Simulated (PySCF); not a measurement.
Gas-phase reaction: 2 (CH3)3N = 2 NH3 + CH4 + C5H8 (cyclic)

Energies from PySCF, thermal terms from the rigid-rotor harmonic-oscillator model, ideal gas at 1 bar. † marks an energy on the PBE0/def2-TZVP geometry and frequencies; other levels use their own. 6-31G* has spherical d functions here. All species are closed-shell singlets. B3LYP is the form with VWN-RPA correlation.

```tsv
level	ΔH°(298 K), kJ
B3LYP/6-31G*	(withheld)
PBE/def2-SVP	-9
PBE/def2-TZVP†	-63
PBE0/def2-SVP†	-11
PBE0/def2-TZVP	-58
r2SCAN/def2-TZVP†	(withheld)
ωB97X-V/def2-TZVP†	(withheld)
```

What belongs in the gaps?


- B3LYP/6-31G*, ΔH°(298 K), kJ: 5
- r2SCAN/def2-TZVP†, ΔH°(298 K), kJ: -57
- ωB97X-V/def2-TZVP†, ΔH°(298 K), kJ: -43
